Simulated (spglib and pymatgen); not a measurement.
**SmInCo2 in Pmma**

Space group Pmma (No. 51); a = 5.055 Å, b = 4.040 Å, c = 7.191 Å, α = β = γ = 90.00°

```tsv
atom	site	symmetry	x	y	z
Sm	2f	mm2	0.2500	0.5000	0.7174
In	2e	mm2	0.2500	0.0000	0.3467
Co	2a	.2/m.	0.0000	0.0000	0.0000
Co	2f	mm2	0.2500	0.5000	0.0910
```

Task: Describe the stacking of atomic layers parallel to (001) and the surface mesh of an ideal cut.

Result: Surface mesh 4.040 Å × 5.055 Å, angle 90.0°, area 20.42 Å². The stacking repeats (up to a lateral shift) every 7.191 Å. Layers (atoms within 0.1 Å grouped), per mesh:

| layer | height (Å) | atoms | gap to next (Å) |
|---|---|---|---|
| 1 | 0.00 | In | 0.46 |
| 2 | 0.46 | Sm | 1.38 |
| 3 | 1.84 | Co | 0.65 |
| 4 | 2.49 | Co2 | 0.65 |
| 5 | 3.15 | Co | 1.38 |
| 6 | 4.52 | Sm | 0.46 |
| 7 | 4.99 | In | 2.20 |

Coordinates from mp-1079575 of the Materials Project (computed, not measured). Analysis: spglib and pymatgen, 0.01 Å.
